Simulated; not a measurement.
**Decaying states in the gap of Mg2TeS**

How good a tunnel barrier is Mg2TeS, and along which direction does it leak most?

Calculated with an electronic-structure code; PBE DFT, plane waves, PAW files, in the first sound run; inputs show where later runs differ.

Most raw output is cut from this account.

### 1. Starting point

Symmetry: R3m, No. 160, trigonal system. Conventional cell: a = 4.310 Å, b = 4.310 Å, c = 21.245 Å, α = 90.00°, β = 90.00°, γ = 120.00°. Nearest to Mg lie 3 S at 2.58 Å and 1 Te at 2.81 Å. Nearest to Mg lie 1 S at 2.47 Å and 3 Te at 2.74 Å. Nearest to Te lie 4 Mg at 2.74 to 2.81 Å. Nearest to S lie 4 Mg at 2.47 to 2.58 Å. Farther neighbours and most contacts between anions are not listed.

Coordinates:

```cif
data_structure
_symmetry_space_group_name_H-M 'P 1'
_symmetry_Int_Tables_number 1
_cell_length_a 7.5059
_cell_length_b 7.5059
_cell_length_c 7.5059
_cell_angle_alpha 33.366
_cell_angle_beta 33.366
_cell_angle_gamma 33.366
_cell_volume 113.90
loop_
_atom_site_label
_atom_site_type_symbol
_atom_site_fract_x
_atom_site_fract_y
_atom_site_fract_z
_atom_site_occupancy
Mg1 Mg 0.00928 0.00928 0.00928 1
Mg2 Mg 0.48994 0.48994 0.48994 1
Te3 Te 0.87690 0.87690 0.87690 1
S4 S 0.37388 0.37388 0.37388 1
```

### 2. Band edges

The energy window and the wavevectors of the next steps follow from the band edges, so these are searched first, off the mesh as well.

input.yaml reads:

```yaml
crystal:
  lattice:
    - [2.1547700298, 1.2440570568, 7.081509934]
    - [-2.1547700298, 1.2440570568, 7.081509934]
    - [0.0, -2.4881141135, 7.081509934]
  atoms:
    - { symbol: Mg, position: [0.00927567, 0.00927567, 0.00927567] }
    - { symbol: Mg, position: [0.489945, 0.489945, 0.489945] }
    - { symbol: Te, position: [0.876903, 0.876903, 0.876903] }
    - { symbol: S, position: [0.373879, 0.373879, 0.373879] }
kpoints:
  mp_grid: { grid: [6, 6, 6] }
  band_path: { path: [VBM, CBM], npoints: 30 }
scf:
  occupations: { method: fixed }
hamiltonian:
  xc: pbe
output:
  eigenvalues: true
```

Launch:

```console
$ dft run input.yaml --threads 2 --pin off --max-ram 4096MiB --backend cpu --events-out ev --progress --plain --runs-dir out
```

It took 33 s on 2 threads of AMD EPYC 7R43, shared host; peak memory 0.41 GiB.

Numbers from this step:

* free energy: -11733.9806 eV
* Fermi energy: 4.554 eV
* gap on the k-mesh: 1.489 eV
* gap on path: 1.489 eV, by band count; negative where bands overlap
* direct gap on path: 1.489 eV
* edge places on path: 0, 0 1/A along the path

Levels at VBM (eV): -3.99, -1.88, -1.88, -0.93, 0.00, 0.00, 1.49, 3.72, 5.59, 5.59, 5.75.

The searched edges give 1.49 eV, as on the mesh.

### 3. Decaying states in the gap

This step: PBE DFT, plane waves, PAW files; complex bands by layer matching along the plane's normal.

The same crystal is laid in a cell whose first two vectors span the (001) plane (indices of the standard conventional cell, whose axes can be ordered otherwise than in the bulk input). At fixed energy and wavevector in the plane the solver finds all kz, real and complex. A few wavevectors are listed, (0, 0) and (0.5, 0) in units of the plane's reciprocal vectors; the slowest state needn't be among them.

input.yaml reads:

```yaml
crystal:
  lattice:
    - [4.3095400596, 0.0, 0.0]
    - [2.1547700298, 3.7321711703, 0.0]
    - [2.1547700298, 1.2440570568, 7.081509934]
  atoms:
    - { symbol: Mg, position: [0.00927567, 0.00927567, 0.97217299] }
    - { symbol: Mg, position: [0.489945, 0.489945, 0.530165] }
    - { symbol: Te, position: [0.876903, 0.876903, 0.369291] }
    - { symbol: S, position: [0.373879, 0.373879, 0.878363] }
kpoints:
  mp_grid: { grid: [6, 6, 6] }
scf:
  occupations: { method: fixed }
hamiltonian:
  xc: pbe
output:
  eigenvalues: true
  transmission:
    leads: [[0, 0]]
    kpoints: [[0.0, 0.0], [0.5, 0.0]]
    e_range: [-1.0, 2.49]
    de: 0.06
```

It took 40 s on 2 threads; peak memory 0.47 GiB; 39 s of CPU time.

Numbers from this step:

```yaml
level_to_which_the_leads_are_filled: 0.7443 eV from the Fermi level
decay_constant_at_the_filling_level_zone_centre: 0.1626 Å⁻¹
decay_constant_at_the_filling_level_slowest_listed_point: 0.1625 Å⁻¹
```

K parallel (0, 0); values up to 1.5 1/Å, a degenerate pair printed once or twice; energies at which all values exceed this have no row. Im kz of the slowest decaying states against energy, zero at the highest filled level on the SCF mesh:

```
energy (eV)  decay 1 (Å⁻¹)  decay 2 (Å⁻¹)  decay 3 (Å⁻¹)  decay 4 (Å⁻¹)
      -1.00          0.655           1.22           1.23              -
      -0.82         0.0730          0.633           1.21           1.21
      -0.64          0.114          0.600           1.19           1.20
      -0.46          0.138          0.552           1.17           1.19
      -0.28          0.155          0.475           1.15           1.17
      -0.16          0.162          0.385           1.14           1.16
       0.02          0.170          0.189           1.12           1.15
       0.20          0.174          0.435           1.10           1.13
       0.38          0.174          0.512           1.08           1.12
       0.56          0.170          0.556           1.06           1.10
       0.74          0.163          0.584           1.04           1.08
       0.92          0.150          0.603           1.02           1.07
       1.10          0.131          0.617          0.973           1.03
       1.28          0.101          0.625          0.922           1.03
       1.46         0.0391          0.631          0.879           1.01
       1.64          0.633          0.838          0.992           1.04
       1.76          0.633          0.811          0.979           1.03
       1.94          0.632          0.771          0.959           1.02
       2.12          0.629          0.730          0.939           1.01
       2.30          0.624          0.688          0.918           1.00
       2.48          0.618          0.644          0.896          0.990
```

K parallel (0.5, 0); values up to 1.5 1/Å, a degenerate pair printed once or twice; energies at which all values exceed this have no row. The Im kz of the slowest decaying states by energy, zero at the highest filled level on the SCF mesh:

```csv
energy (eV),decay 1 (Å⁻¹),decay 2 (Å⁻¹),decay 3 (Å⁻¹),decay 4 (Å⁻¹)
-1.00,0.106,0.279,0.306,0.980
-0.82,0.163,0.318,0.959,-
-0.64,0.185,0.198,0.326,0.938
-0.46,0.223,0.320,0.332,0.916
-0.28,0.242,0.336,0.385,0.894
-0.16,0.252,0.337,0.414,0.878
0.02,0.264,0.338,0.447,0.855
0.20,0.273,0.336,0.471,0.831
0.38,0.279,0.332,0.489,0.806
0.56,0.283,0.327,0.503,0.781
0.74,0.284,0.320,0.513,0.754
0.92,0.284,0.310,0.520,0.727
1.10,0.282,0.299,0.525,0.699
1.28,0.278,0.285,0.528,0.670
1.46,0.268,0.272,0.529,0.639
1.64,0.246,0.265,0.528,0.607
1.76,0.229,0.259,0.527,0.586
1.94,0.198,0.248,0.524,0.551
2.12,0.154,0.235,0.515,0.520
2.30,0.0764,0.219,0.478,0.514
2.48,0.200,0.438,0.508,-
```

At the listed wavevectors the last open channel is at -0.76 eV and the next at +1.52 eV on the grid, wider than the gap, since narrow bands can fall between grid energies. At +0.74 eV, the grid energy nearest the filling level (the middle of the gap on the SCF mesh), the slowest state at the listed wavevectors decays with κ = 0.163 Å⁻¹, its amplitude falling by e over 6.2 Å. Through 1 nm of this crystal that state's transmission falls by exp(−2 × 0.163 Å⁻¹ × 10 Å) = 0.039.

### 4. Decay over the two-dimensional zone

The listed points could miss the slowest state, so one energy near mid-gap is solved on a mesh of 14×14.

input.yaml, as its differences from that of step 3:

```diff
@@ -18,6 +18,2 @@
   eigenvalues: true
-  transmission:
-    leads: [[0, 0]]
-    kpoints: [[0.0, 0.0], [0.5, 0.0]]
-    e_range: [-1.0, 2.49]
-    de: 0.06
+  transmission: { leads: [[0, 0]], kmesh: [14, 14], e_range: [0.74, 0.75], de: 0.05 }
```

Wall time 30 s (2 threads); peak memory 0.54 GiB; 42 s of CPU time.

This step gave:

```
least decay constant on the mesh : 0.1625 Å⁻¹
```

Slowest decay constant (1/Å; 0 where a channel is open) over k1 and k2. At 0.7400 eV from the Fermi level.

Values, 14 rows by 14 columns:
```
0.319 0.326 0.340 0.359 0.340 0.326 0.319 0.291 0.327 0.356 0.387 0.356 0.327 0.291
0.331 0.340 0.351 0.351 0.340 0.331 0.327 0.295 0.329 0.383 0.383 0.329 0.295 0.327
0.351 0.359 0.351 0.359 0.351 0.356 0.329 0.299 0.326 0.362 0.326 0.299 0.329 0.356
0.351 0.340 0.340 0.351 0.387 0.383 0.326 0.293 0.302 0.302 0.293 0.326 0.383 0.387
0.331 0.326 0.331 0.356 0.383 0.362 0.302 0.257 0.243 0.257 0.302 0.362 0.383 0.356
0.319 0.319 0.327 0.329 0.326 0.302 0.243 0.195 0.195 0.243 0.302 0.326 0.329 0.327
0.284 0.291 0.295 0.299 0.293 0.257 0.195 0.163 0.195 0.257 0.293 0.299 0.295 0.291
0.319 0.327 0.329 0.326 0.302 0.243 0.195 0.195 0.243 0.302 0.326 0.329 0.327 0.319
0.331 0.356 0.383 0.362 0.302 0.257 0.243 0.257 0.302 0.362 0.383 0.356 0.331 0.326
0.351 0.387 0.383 0.326 0.293 0.302 0.302 0.293 0.326 0.383 0.387 0.351 0.340 0.340
0.351 0.356 0.329 0.299 0.326 0.362 0.326 0.299 0.329 0.356 0.351 0.359 0.351 0.359
0.331 0.327 0.295 0.329 0.383 0.383 0.329 0.295 0.327 0.331 0.340 0.351 0.351 0.340
0.319 0.291 0.327 0.356 0.387 0.356 0.327 0.291 0.319 0.326 0.340 0.359 0.340 0.326
0.284 0.319 0.331 0.351 0.351 0.331 0.319 0.284 0.319 0.331 0.351 0.351 0.331 0.319
```
Columns: k1 (b1) from -0.5 to 0.429; rows upwards: k2 (b2) from -0.5 to 0.429.

The least value on the mesh is 0.163 Å⁻¹ at +0.74 eV. At that energy the listed points give about 0.163 Å⁻¹ by interpolation, so the mesh holds no clearly slower state.

### 5. Band edges at another level, cutoff 500 eV

This step: r2SCAN DFT, plane waves, PAW files.

The edges again with r2SCAN, at the same atoms. Against that run the cutoff is 500 eV against 420.

input.yaml reads:

```yaml
crystal:
  lattice:
    - [2.1547700298, 1.2440570568, 7.081509934]
    - [-2.1547700298, 1.2440570568, 7.081509934]
    - [0.0, -2.4881141135, 7.081509934]
  atoms:
    - { symbol: Mg, position: [0.00927567, 0.00927567, 0.00927567] }
    - { symbol: Mg, position: [0.489945, 0.489945, 0.489945] }
    - { symbol: Te, position: [0.876903, 0.876903, 0.876903] }
    - { symbol: S, position: [0.373879, 0.373879, 0.373879] }
kpoints:
  mp_grid: { grid: [6, 6, 6] }
  band_path: { path: [VBM, CBM], npoints: 30 }
scf:
  occupations: { method: fixed }
hamiltonian:
  xc: r2scan
output:
  eigenvalues: true
```

Elapsed: 52 s, on 2 threads; peak memory 0.62 GiB.

Numbers from this step:

```yaml
free_energy: -11758.5742 eV
fermi_energy: 4.331 eV
gap_on_the_k_mesh: 2.054 eV
gap_on_path: 2.054 eV, by band count; negative where bands overlap
direct_gap_on_path: 2.054 eV
```

Levels at VBM (eV): -4.06, -1.97, -1.97, -0.97, 0.00, 0.00, 2.05, 4.40, 6.09, 6.09, 6.30.

The searched edges give 2.05 eV, as on the mesh.

For the gap on the k-mesh, step 2 gave 1.49 eV; this run, with r2SCAN and cutoff 500 eV, gives 2.05 eV. In the generalised Kohn-Sham scheme the meta-GGA's τ-dependent potential widens gaps.

### 6. Complex bands at another level, cutoff 500 eV

This step: r2SCAN DFT, plane waves, PAW files; complex bands by layer matching along the plane's normal.

The complex bands at that level, over its own gap, at (0, 0) and (0.5, 0).

input.yaml reads:

```yaml
crystal:
  lattice:
    - [4.3095400596, 0.0, 0.0]
    - [2.1547700298, 3.7321711703, 0.0]
    - [2.1547700298, 1.2440570568, 7.081509934]
  atoms:
    - { symbol: Mg, position: [0.00927567, 0.00927567, 0.97217299] }
    - { symbol: Mg, position: [0.489945, 0.489945, 0.530165] }
    - { symbol: Te, position: [0.876903, 0.876903, 0.369291] }
    - { symbol: S, position: [0.373879, 0.373879, 0.878363] }
kpoints:
  mp_grid: { grid: [6, 6, 6] }
scf:
  occupations: { method: fixed }
hamiltonian:
  xc: r2scan
output:
  eigenvalues: true
  transmission:
    leads: [[0, 0]]
    kpoints: [[0.0, 0.0], [0.5, 0.0]]
    e_range: [-1.0, 3.05]
    de: 0.07
```

Elapsed: 50 s, on 2 threads; peak memory 0.75 GiB.

Numbers from this step:

| Quantity | Value |
| --- | --- |
| level to which the leads are filled | 1.027 eV from the Fermi level |
| decay constant at the filling level, zone centre | 0.1943 Å⁻¹ |
| decay constant at the filling level, slowest listed point | 0.1943 Å⁻¹ |

K parallel (0, 0); values up to 1.5 1/Å, a degenerate pair printed once or twice; energies at which all values exceed this have no row. Im kz of the slowest decaying states against energy, zero at the highest filled level on the SCF mesh:

```
energy (eV)  decay 1 (Å⁻¹)  decay 2 (Å⁻¹)  decay 3 (Å⁻¹)  decay 4 (Å⁻¹)
      -1.00          0.660           1.24           1.26              -
      -0.79         0.0986          0.633           1.23           1.24
      -0.58          0.138          0.590           1.21           1.22
      -0.37          0.164          0.523           1.20           1.20
      -0.23          0.176          0.449           1.19           1.19
      -0.02          0.190           1.17           1.17              -
       0.19          0.199          0.435           1.15           1.15
       0.40          0.203          0.525           1.13           1.14
       0.61          0.204          0.573           1.11           1.12
       0.82          0.201          0.603           1.09           1.10
       0.96          0.197          0.617           1.07           1.09
       1.17          0.187          0.632           1.05           1.07
       1.38          0.172          0.642           1.03           1.05
       1.59          0.150          0.648           1.00           1.03
       1.80          0.117          0.650          0.978           1.01
       2.01         0.0508          0.649          0.933          0.972
       2.22          0.647          0.866          0.963          0.987
       2.36          0.644          0.831          0.948          0.987
       2.57          0.638          0.781          0.924          0.981
       2.78          0.630          0.731          0.900          0.972
       2.99          0.621          0.681          0.875          0.961
```

K parallel (0.5, 0); values up to 1.5 1/Å, a degenerate pair printed once or twice; energies at which all values exceed this have no row. Table of Im kz of the slowest decaying states by energy, zero at the highest filled level on the SCF mesh:

```csv
energy (eV),decay 1 (Å⁻¹),decay 2 (Å⁻¹),decay 3 (Å⁻¹),decay 4 (Å⁻¹)
-1.00,0.127,0.270,0.318,1.01
-0.79,0.184,0.331,0.989,-
-0.58,0.221,0.263,0.341,0.966
-0.37,0.247,0.348,0.365,0.942
-0.23,0.260,0.351,0.405,0.926
-0.02,0.276,0.353,0.447,0.901
0.19,0.288,0.353,0.476,0.875
0.40,0.296,0.350,0.497,0.849
0.61,0.302,0.346,0.513,0.821
0.82,0.305,0.339,0.524,0.793
0.96,0.306,0.334,0.530,0.774
1.17,0.305,0.323,0.536,0.744
1.38,0.302,0.311,0.539,0.713
1.59,0.291,0.301,0.540,0.681
1.80,0.272,0.293,0.540,0.648
2.01,0.247,0.285,0.537,0.613
2.22,0.214,0.274,0.533,0.576
2.36,0.186,0.265,0.530,0.551
2.57,0.124,0.251,0.512,0.523
2.78,0.233,0.470,0.515,-
2.99,0.211,0.427,0.506,-
```

At the listed wavevectors the last open channel is at -0.02 eV and the next at +2.08 eV on the grid. At +1.03 eV, the grid energy nearest the filling level (the middle of the gap on the SCF mesh), the slowest state at the listed wavevectors decays with κ = 0.194 Å⁻¹, its amplitude falling by e over 5.1 Å; the first such run, plane (001), gave 0.163 Å⁻¹.

### 7. A check of the settings

This step: PBE DFT, plane waves, PAW files; complex bands by layer matching along the plane's normal; changed: total_charge = -4, scf.max_iter = 50.

This run repeats an earlier one, its twin (the complex run, plane (001)), with two settings changed (scf.max_iter, total_charge; files written aside). The setting was drawn as a possible misstep, on purpose. Where the input is shown as a difference, that is against the step before, not the twin.

input.yaml, as its differences from that of step 6:

```diff
@@ -14,4 +14,5 @@
   occupations: { method: fixed }
+  max_iter: 50
 hamiltonian:
-  xc: r2scan
+  xc: pbe
 output:
@@ -21,3 +22,4 @@
     kpoints: [[0.0, 0.0], [0.5, 0.0]]
-    e_range: [-1.0, 3.05]
-    de: 0.07
+    e_range: [-1.0, 2.49]
+    de: 0.06
+total_charge: -4
```

The job ended after 14 s (2 threads; peak memory 0.42 GiB).

The run ended with an error after its SCF cycle had converged; no result of it is taken.

The program's message: “Error: transmission: the occupations are fixed, or their smearing has no width, and the bands show no gap above the filled ones: solve more bands, or use a smearing of finite width”

The fault put into the input: a charge that the system can't hold (total_charge = -4).

### 8. Summary of results

| Property | Result |
| --- | --- |
| band gap | 1.49 eV |
| least decay constant at mid-gap, normal to (001) | 0.163 Å⁻¹ |
| least decay constant on a mesh, normal to (001) | 0.163 Å⁻¹ |
| least decay constant, r2SCAN | 0.194 Å⁻¹ |

With PBE, the slowest decay at the wavevectors tried is κ = 0.163 Å⁻¹, normal to (001). Through such a film the transmission near mid-gap falls as exp(−2κd), a factor of ten every 7.1 Å. A free electron under a barrier of half the gap would need a mass of 0.14 mₑ to decay at this rate. With r2SCAN the gap goes from 1.49 to 2.05 eV and the decay constant, over the first 2 listed wavevectors, from 0.163 to 0.194 Å⁻¹. A semilocal functional narrows gaps, while spin-orbit coupling, left out here, narrows them in compounds of heavy elements, so the error in κ can go either way.

[Logs are printed without paths, hosts, clocks, repeated set-up lines and the standing remarks that a program may print on its own settings, such as how far it seeks lower states.]

[Hosts, paths, dates, database ids (printed as entryN), source tags and the programs' standing remarks are cut or masked in the printed files.]
